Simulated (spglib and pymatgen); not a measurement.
The cell below is in an arbitrary setting: basis, origin, orientation and order of atoms are not standard.

```
Sr2FeO3F
1.0
    0.00000    -3.92983     0.00000
    0.00000    -3.92983   -13.24113
    3.92983     3.92983     0.00000
F Fe O Sr
2 2 6 4
Cartesian
  0.78840  -4.98994 -12.22977
  2.75332  -3.02503 -10.49942
  2.75332  -3.02503  -7.76208
  0.78840  -1.06011  -1.72598
  0.78840  -3.02503  -8.10463
  0.78840  -3.02503  -1.38343
  2.75332   0.90480  -5.83166
  2.75332  -1.06011  -1.38343
  0.78840  -1.06011  -3.65641
  2.75332  -1.06011  -8.10463
  0.78840  -4.98994  -9.72468
  2.75332   0.90480  -3.36219
  0.78840  -1.06011  -6.12588
  2.75332  -3.02503 -13.00451
```

### Question
What is the symmetry of this crystal? Give space group, standard cell and sites.

### Answer
Tetragonal, point group 4/mmm, Pearson symbol tP14; the primitive cell holds 14 atoms. Sites, in one of the equivalent choices of origin:

Space group P4/nmm, origin choice 1 (No. 129); a = 3.930 Å, b = 3.930 Å, c = 13.241 Å, α = 90.00°, β = 90.00°, γ = 90.00°

```
atom  site  symmetry       x       y       z
----  ----  --------  ------  ------  ------
Sr      2c       4mm  0.0000  0.5000  0.1044
Sr      2c       4mm  0.0000  0.5000  0.3761
Fe      2c       4mm  0.5000  0.0000  0.2279
O       4f      2mm.  0.0000  0.0000  0.2538
O       2c       4mm  0.5000  0.0000  0.0821
F       2c       4mm  0.5000  0.0000  0.4347
```

Coordinates from mp-19293 of the Materials Project (computed, not measured). Worked out with spglib and pymatgen to 0.01 Å.
